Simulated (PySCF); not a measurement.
Gas-phase reaction: 3 HBO2 = B2O3 + B(OH)3

Method: PySCF energies (xtb for GFN2) plus ideal-gas RRHO corrections (1 bar). † marks an energy on the PBE0/def2-TZVP geometry and frequencies; other levels use their own. CCSD(T) freezes the core. 6-31G* has spherical d functions here. All species are closed-shell singlets. B3LYP is the form with VWN-RPA correlation. CCSD(T) isn't extrapolated to the basis-set limit. Warning, point group unlike the PBE0 one: B2O3 (GFN2-xTB).

| level | ΔH°(298 K), kJ |
|---|---|
| B3LYP/6-31G* | -195 |
| BLYP/def2-TZVP† | -154 |
| CCSD(T)/def2-TZVPP† | -191 |
| GFN2-xTB | -152 |
| HF/6-31G* | ___ |
| M06-2X/def2-TZVP† | ___ |
| PBE0/def2-QZVP† | ___ |
| r2SCAN/def2-TZVP† | -194 |
| ωB97M-V/def2-TZVP† | ___ |

Question: Complete the blanks.

Answer: 
- HF/6-31G*, ΔH°(298 K), kJ: -210
- M06-2X/def2-TZVP†, ΔH°(298 K), kJ: -204
- PBE0/def2-QZVP†, ΔH°(298 K), kJ: -192
- ωB97M-V/def2-TZVP†, ΔH°(298 K), kJ: -192
